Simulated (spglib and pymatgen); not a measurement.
```cif
data_Er6Ga18Pt4
_chemical_formula_sum 'Er6 Ga18 Pt4'
_space_group_name_H-M_alt 'Immm'
_space_group_IT_number 71
_space_group_name_Hall '-I 2 2'
_cell_length_a 4.24247
_cell_length_b 9.75596
_cell_length_c 12.35665
_cell_angle_alpha 90.000
_cell_angle_beta 90.000
_cell_angle_gamma 90.000
loop_
_space_group_symop_operation_xyz
  'x, y, z'
  '-x, -y, -z'
  '-x, -y, z'
  'x, y, -z'
  'x, -y, -z'
  '-x, y, z'
  '-x, y, -z'
  'x, -y, z'
  'x+1/2, y+1/2, z+1/2'
  '-x+1/2, -y+1/2, -z+1/2'
  '-x+1/2, -y+1/2, z+1/2'
  'x+1/2, y+1/2, -z+1/2'
  'x+1/2, -y+1/2, -z+1/2'
  '-x+1/2, y+1/2, z+1/2'
  '-x+1/2, y+1/2, -z+1/2'
  'x+1/2, -y+1/2, z+1/2'
loop_
_atom_site_label
_atom_site_type_symbol
_atom_site_symmetry_multiplicity
_atom_site_Wyckoff_symbol
_atom_site_fract_x
_atom_site_fract_y
_atom_site_fract_z
_atom_site_occupancy
Er1 Er 2 a 0.00000 0.00000 0.00000 1
Er2 Er 4 i 0.00000 0.00000 0.30616 1
Ga1 Ga 2 d 0.00000 0.50000 0.00000 1
Ga2 Ga 8 l 0.00000 0.37013 0.34349 1
Ga3 Ga 8 l 0.00000 0.28339 0.13728 1
Pt1 Pt 4 h 0.00000 0.19290 0.50000 1
```

Task: Decompose the zone-centre vibrations into irreducible representations and say which are IR or Raman active.

Result: Point group mmm, 14 atoms in the primitive cell, 42 modes. Γ = 6Ag + 3B1g + 3B2g + 6B3g + 2Au + 8B1u + 8B2u + 6B3u. Acoustic: B1u + B2u + B3u. IR active: 7B1u + 7B2u + 5B3u. Raman active: 6Ag + 3B1g + 3B2g + 6B3g. Silent: 2Au. (Labels as in phonopy's character tables, standard setting.)

The structure is the DFT-relaxed one (GGA, GGA+U or r2SCAN) of Materials Project entry mp-1105029. (spglib and pymatgen; tolerance 0.01 Å.)
